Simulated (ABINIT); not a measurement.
An input for ABINIT 10.8.3 (BN (Qingsongite)):

```
acell 3*1.0 Angstrom
rprim 
  -0.000000000000 1.807500000000 1.807500000000
  1.807500000000 0.000000000000 1.807500000000
  1.807500000000 1.807500000000 -0.000000000000
ntypat 2
znucl 5 7
natom 2
typat 1 2
xred 
  0.000000000000 0.000000000000 0.000000000000
  0.250000000000 0.250000000000 0.250000000000
pp_dirpath "pseudos"
pseudos "B.upf, N.upf"
ecut 36
ngkpt 6 6 6
nshiftk 1
shiftk 0 0 0
kptopt 1
chksymbreak 0
istwfk *1
occopt 1
irdwfk 1
optdriver 4
nband 91
gwcalctyp 10
ecutsigx 36
symsigma 1
nkptgw 16
kptgw 
  0.0000000000 0.0000000000 0.0000000000
  0.1666666667 0.0000000000 0.0000000000
  0.3333333333 0.0000000000 0.0000000000
  0.5000000000 0.0000000000 0.0000000000
  0.1666666667 0.1666666667 0.0000000000
  0.3333333333 0.1666666667 0.0000000000
  0.5000000000 0.1666666667 0.0000000000
  -0.3333333333 0.1666666667 0.0000000000
  -0.1666666667 0.1666666667 0.0000000000
  0.3333333333 0.3333333333 0.0000000000
  0.5000000000 0.3333333333 0.0000000000
  -0.3333333333 0.3333333333 0.0000000000
  0.5000000000 0.5000000000 0.0000000000
  0.5000000000 0.3333333333 0.1666666667
  -0.3333333333 0.3333333333 0.1666666667
  -0.3333333333 0.5000000000 0.1666666667
bdgw 
  1 8
  1 8
  1 8
  1 8
  1 8
  1 8
  1 8
  1 8
  1 8
  1 8
  1 8
  1 8
  1 8
  1 8
  1 8
  1 8
ecuteps 9.6
irdscr 1
ppmodel 1
irdqps 1
indata_prefix "in"
outdata_prefix "out"
tmpdata_prefix "tmp"
```

```sh
OMP_NUM_THREADS=1 mpirun -n 4 abinit run.abi > log
```

Q: Estimate wall time and host memory on 4 MPI ranks of Intel Xeon 6975P-C (Granite Rapids), shared host.

It took 97 s; on shared hardware allow 49 s to 3.2 min. Peak host memory was 0.61 GiB.

[Paths, hosts, dates, memory and timing lines, banners, echoed tables and standing remarks are left out of the program output.]

[Logs are printed without paths, hosts, clocks, repeated set-up lines and the standing remarks that a program may print on its own settings, such as how far it seeks lower states.]

[Runs of the session that timed out or met a known fault of the program may be left out.]

[Hosts, paths, dates, database ids (printed as entryN), source tags and the programs' standing remarks are cut or masked in the printed files.]

[G0W0 gaps are taken among the corrected bands and points alone; a level outside them can change the order at an edge.]

[Where the unnamed code stands beside ABINIT at settings called matched, ABINIT's density can come from a denser mesh and the files from another edition; pairs whose starting gaps differed by over 0.03 eV were left out, so agreement reads better than it is.]
